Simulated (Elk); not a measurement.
Worked example: self-consistent single point of Na2S (Fm-3m, 3 atoms in the cell) in Elk.

Method: Elk with PBE, all-electron FP-LAPW, Elk's shipped species files, APW+lo basis with extra local orbitals.

The change in words: lattice scaled by 0.98. Reference geometry:
```yaml
crystal:
  lattice:
    - [0.00000, 3.33213, 3.33213]
    - [3.33213, 0.00000, 3.33213]
    - [3.33213, 3.33213, 0.00000]
  atoms:
    - { symbol: Na, position: [0.25000, 0.25000, 0.25000] }
    - { symbol: Na, position: [0.75000, 0.75000, 0.75000] }
    - { symbol: S, position: [0.00000, 0.00000, 0.00000] }
```

Reference input (self-consistent single point, DFT, PBE, all-electron FP-LAPW, Elk's shipped species files, APW+lo basis with extra local orbitals): xctype = 20; rgkmax = 8; stype = 3; swidth = 0.000734986 Ha; ngridk = 6 6 6; tforce = true; gmaxvr = 18 1/bohr; lmaxapw = 10; lmaxo = 8; nxlo = 2; lorbcnd = true; lradstp = 2. This run's input differs from it in these lines:

```diff
@@ -43,5 +43,5 @@
 avec
-    0.0000000000    6.2968131116    6.2968131116
-    6.2968131116    0.0000000000    6.2968131116
-    6.2968131116    6.2968131116    0.0000000000
+    0.0000000000    6.1708760935    6.1708760935
+    6.1708760935    0.0000000000    6.1708760935
+    6.1708760935    6.1708760935    0.0000000000
```

Output (repeated stretches shortened):

```
│ Self-consistent loop started │
│ Loop number : 1 │
 total energy                :     -729.410928329
│ Loop number : 2 │
 total energy                :     -729.325217890
RMS change in Kohn-Sham potential (target) :   0.6837873282     (  0.1000000000E-05)
Absolute change in total energy (target)   :   0.8571043835E-01 (  0.1000000000E-03)
│ Loop number : 3 │
 total energy                :     -728.081279776
RMS change in Kohn-Sham potential (target) :   0.5264613411     (  0.1000000000E-05)
Absolute change in total energy (target)   :    1.265365724     (  0.1000000000E-03)
│ Loop number : 4 │
   [... lines left out ...]
Absolute change in total energy (target)   :   0.5426378316E-03 (  0.1000000000E-03)
│ Loop number : 13 │
 total energy                :     -724.215279215
RMS change in Kohn-Sham potential (target) :   0.7666227847E-06 (  0.1000000000E-05)
Absolute change in total energy (target)   :   0.1642344990E-03 (  0.1000000000E-03)
│ Loop number : 14 │
 total energy                :     -724.215252316
RMS change in Kohn-Sham potential (target) :   0.1018623334E-06 (  0.1000000000E-05)
Absolute change in total energy (target)   :   0.6795728973E-04 (  0.1000000000E-03)
Convergence targets achieved

│ Loop number : 15 │

Energies :
 Fermi                       :     0.293686476944E-01
 total energy                :     -724.215250760

Density of states at Fermi energy :   0.1359979061E-06
 (states/Hartree/unit cell)

Estimated indirect band gap :   0.9174431569E-01
 from k-point      1 to k-point      1
Estimated direct band gap   :   0.9174431569E-01
 at k-point      1

Charges :
 core                        :    14.00000000
 valence                     :    24.00000000
 interstitial                :    3.344317659
 muffin-tins (core leakage)
  species :    1 (Na)
   atom    1                 :    10.06439459     (   0.000000000    )
   atom    2                 :    10.06439459     (   0.000000000    )
  species :    2 (S)
   atom    1                 :    14.52689316     (  0.7040609870E-04)
   [... lines left out ...]
   total force               :    -0.00000000   -0.00000000   -0.00000000
   total magnitude           :     0.00000000
 species :    2 (S)
  atom :    1
   Hellmann-Feynman          :     0.00000000    0.00000000   -0.00000000
   IBS                       :    -0.00000000   -0.00000000    0.00000000
   total force               :    -0.00000000   -0.00000000   -0.00000000
   total magnitude           :     0.00000000
```

The run converged in 15 iterations. The count includes the last loop, which Elk runs after its targets are met. Against the reference run the free energy goes down by 2.3 meV/atom and the gap on the mesh goes from 2.303 to 2.496 eV.

The starting cell has typed, rounded lattice constants, without a prior relaxation at this level. Its lattice was rescaled by a random factor within 2.5 % of one. For this run, on top of that: lattice scaled by 0.98. Values depend on the basis (sphere radii, cutoffs, local orbitals), which need not be converged.
